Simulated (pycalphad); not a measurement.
CALPHAD calculation (pycalphad, COST 507 light-alloy database (1999)), 1 atm. These are 1990s assessments: newer ones move some temperatures and phases. Phase fractions are per mole of atoms. Diffusion is slow at the low end, where real alloys seldom reach equilibrium.

Problem. Give the equilibrium state of Ti-2.18Ta (at.%) at 500 K.

Solution. hcp, fraction 0.982, with 0.53 Ta at.%; bcc, fraction 0.018, with 94.8 Ta at.%.
